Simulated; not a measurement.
Input for the program: R-RI-MP2/aug-cc-pV(T+d)Z on PH3 (SMILES P) with ghost functions, monomers drawn apart or pushed together. Files ending in .json are basis or fitting sets from the Basis Set Exchange.

Input for the program:
```yaml
crystal:
  periodic: [false, false, false]
  atoms:
    - {symbol: P, position_ang: [0.46594551, 0.04365740, 0.27277868]}
    - {symbol: H, position_ang: [-0.91299656, -0.17786420, 0.04703870]}
    - {symbol: H, position_ang: [0.27891619, 1.35649639, 0.76593879]}
    - {symbol: H, position_ang: [0.70849760, 0.48006517, -1.06108161]}
basis:
  gaussian:
    orbitals: aug-cc-pV_T+d_Z.json
    fitting: {mean_field: def2-universal-JKFIT, correlation: aug-cc-pVTZ-RIFIT.json}
    ghost_atoms:
      - {symbol: C, position_ang: [0.29954735, 0.47177934, 4.39611733]}
      - {symbol: N, position_ang: [-0.74347756, -0.23846695, 3.65753040]}
      - {symbol: H, position_ang: [0.09570415, 1.54324086, 4.36328019]}
      - {symbol: H, position_ang: [1.25856691, 0.30801453, 3.90256631]}
      - {symbol: H, position_ang: [0.40320037, 0.17825948, 5.44878286]}
      - {symbol: H, position_ang: [-1.65312145, -0.08751938, 4.07639249]}
      - {symbol: H, position_ang: [-0.57227749, -1.23654790, 3.66213700]}
magnetization: {spin_polarized: false}
correlation: {method: mp2, electrons: outside_noble_gas}
scf: {lower_state_search: off}
```

Output:

```
WARN dft: RAYON_NUM_THREADS=1 ignored (pool sized by the plan → 1); use --threads N
Functional definition: HF
these checks for a lower state are left out or cut short: stability, starts, cluster_reference, orbital_swaps, neighbouring_geometries, increment
integrals: 0.36 GiB planned
424 factors; integrals over basis functions are off by at most 1.2e0 eV
mean field: 0.60 GiB planned
mean field evaluation 1: about -9319.0160 eV, gradient 9.9e0 eV
mean field evaluation 2: about -9319.5526 eV, gradient 3.4e0 eV
mean field evaluation 4: about -9319.6413 eV, gradient 2.4e-1 eV
mean field -9319.64176776 eV, -342.4905178852 hartree, gradient 1.7e-6 eV, S^2 0.000000; 0 other end points of the search recorded, 0 dependent functions left out
5 core orbitals not correlated
727 factors; their error is unknown
reference -9319.64176776 eV, -342.4905178852 hartree; 4, 4 occupied and 322, 322 virtual orbitals, 727 factors
second order -4.71846657 eV of doubles, -0.00000000 eV of singles
Total energy: -9324.36023433 eV, -342.6639183333 hartree
Checks for a lower state left out: stability, starts, cluster_reference, orbital_swaps, neighbouring_geometries, increment
```

Self-consistency was reached.

Cost: roughly 2.2 core-seconds.
